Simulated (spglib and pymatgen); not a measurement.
Here is the system:

```cif
data_In4Li4Se12Si2
_chemical_formula_sum 'Li4 In4 Si2 Se12'
_space_group_name_H-M_alt 'P 1'
_space_group_IT_number 1
_cell_length_a 7.45654
_cell_length_b 7.45654
_cell_length_c 12.80379
_cell_angle_alpha 106.872
_cell_angle_beta 106.872
_cell_angle_gamma 60.692
loop_
_space_group_symop_operation_xyz
  'x, y, z'
loop_
_atom_site_label
_atom_site_type_symbol
_atom_site_fract_x
_atom_site_fract_y
_atom_site_fract_z
_atom_site_occupancy
Li1 Li 0.60210 0.97910 0.84220 1
Li2 Li 0.97910 0.60210 0.34220 1
Li3 Li 0.59980 0.39960 0.50000 1
Li4 Li 0.39960 0.59980 0.00000 1
In1 In 0.88540 0.07340 0.18900 1
In2 In 0.07340 0.88540 0.68900 1
In3 In 0.22340 0.09020 0.49210 1
In4 In 0.09020 0.22340 0.99210 1
Si1 Si 0.45600 0.99460 0.24750 1
Si2 Si 0.99460 0.45600 0.74750 1
Se1 Se 0.74000 0.22820 0.00510 1
Se2 Se 0.22820 0.74000 0.50510 1
Se3 Se 0.33570 0.87190 0.87890 1
Se4 Se 0.87190 0.33570 0.37890 1
Se5 Se 0.28510 0.79050 0.19660 1
Se6 Se 0.79050 0.28510 0.69660 1
Se7 Se 0.27740 0.31400 0.19720 1
Se8 Se 0.31400 0.27740 0.69720 1
Se9 Se 0.74970 0.79330 0.16820 1
Se10 Se 0.79330 0.74970 0.66820 1
Se11 Se 0.56280 0.03840 0.43570 1
Se12 Se 0.03840 0.56280 0.93570 1
```

Determine the space group and list the independent atoms.

Monoclinic, point group m, Pearson symbol mS44; the primitive cell holds 22 atoms. Sites, in one of the equivalent choices of origin:

Space group Cc (No. 9); a = 12.870 Å, b = 7.534 Å, c = 12.804 Å, α = γ = 90.00°, β = 109.65°

```tsv
atom	site	symmetry	x	y	z
Li	4a	1	0.2906	0.3115	0.3422
Li	4a	1	0.4997	0.1001	0.0000
In	4a	1	0.4794	0.5940	0.1890
In	4a	1	0.1568	0.0666	0.9921
Si	4a	1	0.2253	0.2307	0.7475
Se	4a	1	0.4841	0.7441	0.0051
Se	4a	1	0.1038	0.2319	0.3789
Se	4a	1	0.0378	0.2473	0.6966
Se	4a	1	0.2957	0.0183	0.1972
Se	4a	1	0.2715	0.5218	0.1682
Se	4a	1	0.3006	0.7378	0.4357
```

Coordinates from mp-1191817 of the Materials Project (computed, not measured). Worked out with spglib and pymatgen to 0.01 Å.
